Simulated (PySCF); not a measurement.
Gas-phase reaction: SnH₂Cl₂ + 2 ClF → SnF₂ + 2 Cl + 2 HCl

Method: PySCF energies plus ideal-gas RRHO corrections (1 bar). † marks an energy on the PBE0/def2-TZVP geometry and frequencies; other levels use their own. MP2 and CCSD(T) freeze the core. Open shells (unrestricted): Cl (multiplicity 2); the rest are closed-shell singlets. Spin-orbit splitting is ignored; it lowers the true energy and changes the entropy of Cl. B3LYP is the form with VWN-RPA correlation. Sn: scalar-relativistic def2 core potential, no spin-orbit coupling. SnH₂Cl₂: computed as isolated molecules; such fragments, hydroxides, amides, oligomers or adducts are transient or little studied in the gas. MP2 isn't extrapolated to the basis-set limit. CCSD(T) isn't extrapolated to the basis-set limit.

| level | ΔH°(298 K), kJ |
|---|---|
| B3LYP/def2-TZVP† | -199 |
| BLYP/def2-TZVP† | ___ |
| CCSD(T)/def2-TZVPP† | -191 |
| MP2/def2-SVP† | ___ |
| MP2/def2-TZVPP† | ___ |
| PBE/def2-SVP | -134 |
| PBE/def2-TZVP† | -138 |
| PBE0/def2-SVP† | ___ |
| r2SCAN/def2-TZVP† | -162 |
| LDA/def2-TZVP† | -36 |

Problem. Some entries are withheld; supply them.

Solution. 
- BLYP/def2-TZVP†, ΔH°(298 K), kJ: -199
- MP2/def2-SVP†, ΔH°(298 K), kJ: -233
- MP2/def2-TZVPP†, ΔH°(298 K), kJ: -197
- PBE0/def2-SVP†, ΔH°(298 K), kJ: -165
